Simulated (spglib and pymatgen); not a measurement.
Simulated powder pattern, Co Kα, λ = 1.79026 Å (kinematic, ideal powder, no thermal factors, no anomalous dispersion; the 14 strongest lines at most, above 1 %, up to 2θ = 90°):

```json
[
 {"2θ (°)": "26.94", "I/Imax (%)": "27"},
 {"2θ (°)": "38.46", "I/Imax (%)": "100"},
 {"2θ (°)": "47.58", "I/Imax (%)": "8.1"},
 {"2θ (°)": "55.52", "I/Imax (%)": "17"},
 {"2θ (°)": "62.77", "I/Imax (%)": "11"},
 {"2θ (°)": "69.57", "I/Imax (%)": "34"},
 {"2θ (°)": "82.41", "I/Imax (%)": "11"},
 {"2θ (°)": "88.65", "I/Imax (%)": "5.9"}
]
```

Which structure gives this pattern?
A. InAs, F-43m (No. 216), a = b = c = 6.1071 Å, α = β = γ = 90.00°
B. CaIn2, P6₃/mmc (No. 194), a = b = 4.9034 Å, c = 7.8114 Å, α = β = 90.00°, γ = 120.00°
C. CaIn, Pm-3m (No. 221), a = b = c = 3.8434 Å, α = β = γ = 90.00°
D. InSe, R3m, hexagonal axes (No. 160), a = b = 4.0467 Å, c = 25.8256 Å, α = β = 90.00°, γ = 120.00°

C, CaIn, Pm-3m (No. 221), a = b = c = 3.8434 Å, α = β = γ = 90.00°

Other candidates: InSe, DFT-relaxed, Materials Project mp-22691; InAs, DFT-relaxed, Materials Project mp-20305; CaIn2, DFT-relaxed, Materials Project mp-21068.

Structure: Materials Project mp-20263, relaxed with DFT. Analysis: spglib and pymatgen, 0.01 Å.
